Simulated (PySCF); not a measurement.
Gas-phase reaction: 3 TiCl4.H2O + Ti(OH)4 ⇌ 4 TiCl3OH + 3 H2O

Energies from PySCF, thermal terms from the rigid-rotor harmonic-oscillator model, ideal gas at 1 bar. † marks an energy on the PBE0/def2-TZVP geometry and frequencies; other levels use their own. CCSD(T) freezes the core. 6-31G* has spherical d functions here. All species are closed-shell singlets. B3LYP is the form with VWN-RPA correlation. Adducts (TiCl4.H2O) have no counterpoise correction, and HF, PBE, BLYP, B3LYP and PBE0 lack dispersion. TiCl4.H2O, Ti(OH)4, TiCl3OH: computed as isolated molecules; such fragments, hydroxides, amides, oligomers or adducts are transient or little studied in the gas. CCSD(T) isn't extrapolated to the basis-set limit. Warning, large T1 diagnostic: Ti(OH)4, TiCl3OH, TiCl4.H2O (CCSD(T)/def2-SVP†). Warning, point group unlike the PBE0 one: TiCl3OH (HF/6-31G*).

```tsv
level	ΔH°(298 K), kJ
B3LYP/def2-TZVP†	?
BLYP/def2-TZVP†	-2
CCSD(T)/def2-SVP†	97
HF/6-31G*	46
HF/def2-TZVP†	?
```

**Question.** Fill in the missing entries.

**Answer.** 
- B3LYP/def2-TZVP†, ΔH°(298 K), kJ: 10
- HF/def2-TZVP†, ΔH°(298 K), kJ: -24
